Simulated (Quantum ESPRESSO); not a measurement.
# Rb₂LiSbCl₆ (changed cell): field gradients at the nuclei

```
LiRb2Cl6Sb
1.0
    0.00000     5.18023     5.18023
    5.18023     0.00000     5.18023
    5.18023     5.18023     0.00000
Rb Li Sb Cl
2 1 1 6
Cartesian
  7.77034   7.77034   7.77034
  2.59011   2.59012   2.59011
  5.18023   5.18023   5.18023
  0.00000   0.00000   0.00000
  2.59643   5.18023   5.18023
  7.76403   5.18023   5.18023
  5.18023   2.59643   5.18023
  5.18023   7.76403   5.18023
  5.18023   5.18023   2.59643
  5.18023   5.18023   7.76403
```
The cell was made here from a computed Materials Project entry: Cl5 and its equivalents moved by 0.04 Å along (-1.00, 0.00, 0.00), space group kept. The parent is Rb2LiSbCl6 in Fm-3m; whether this form has been observed was not checked. Stability against distortions was not tested.

Computed: field gradients by PBE PAW (JTH datasets; density from pw.x of a modified build of Quantum ESPRESSO, gradients reconstructed from it by a script), 25 Ha, k-mesh 4×4×4 through Γ.

```json
[
 {"site": "Rb (atoms 1, 2)", "site symmetry": "-43m", "Vzz (10²¹ V/m²)": "0", "η_Q": "–", "∣C_Q∣ (MHz)": "0 (⁸⁵Rb)"},
 {"site": "Li (atom 3)", "site symmetry": "m-3m", "Vzz (10²¹ V/m²)": "0", "η_Q": "–", "∣C_Q∣ (MHz)": "0 (⁷Li)"},
 {"site": "Sb (atom 4)", "site symmetry": "m-3m", "Vzz (10²¹ V/m²)": "0", "η_Q": "–", "∣C_Q∣ (MHz)": "0 (¹²¹Sb)"},
 {"site": "Cl (atoms 5, 6, 7, 8, 9, 10)", "site symmetry": "4mm", "Vzz (10²¹ V/m²)": "10.44", "η_Q": "0.00", "∣C_Q∣ (MHz)": "20.6 (³⁵Cl)"}
]
```

Quadrupole moments taken as inputs (sizes, barn, from the tables of PySCF and pymatgen): ⁸⁵Rb 0.276, ⁷Li 0.0401, ¹²¹Sb 0.543, ³⁵Cl 0.0817.

Convention: |Vzz| is the largest principal value, η_Q = (Vxx − Vyy)/Vzz, |C_Q| = |eQVzz/h|. Cores are frozen. Against all-electron runs on small test molecules, this scheme's |Vzz| missed by −3 to −9 % on Cl. The structure is static (0 K, no zero-point motion).
